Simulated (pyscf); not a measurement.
Structures and frequencies: ωB97X-D3(BJ)/def2-SVP in PySCF.

Q: Estimate by transition-state theory the rate constant of H₃Si–I + HI → I–SiH₂–I + hydrogen (H₂) (singlet surface; H–Si, H–I broken, I–Si, H–H formed) at 600 K, with ωB97M-D3(BJ)/def2-TZVP energies (ideal gas, 1 atm, RRHO with modes under 100 cm⁻¹ raised to 100, one conformer, R ln 2 for rigid chiral ones; no tunnelling).

A: The electronic barrier is 41.1 kcal/mol and the thermal terms add +18.8, so ΔG‡ = 59.9 kcal/mol. With k_BT/h = 1.25e+13 s⁻¹ and RT = 1.192 kcal/mol, and a volume of 8.18e-20 cm³ per molecule at 1 atm, k = 1.6e-28 cm³ molecule⁻¹ s⁻¹. Wigner's tunnelling factor for 973i cm⁻¹ would be 1.23. A shift of 1 kcal/mol in the barrier changes k by a factor 2.3. One saddle was located; it need not be the lowest between these sides. Elements past Kr carry the def2 core potentials, without spin-orbit coupling.
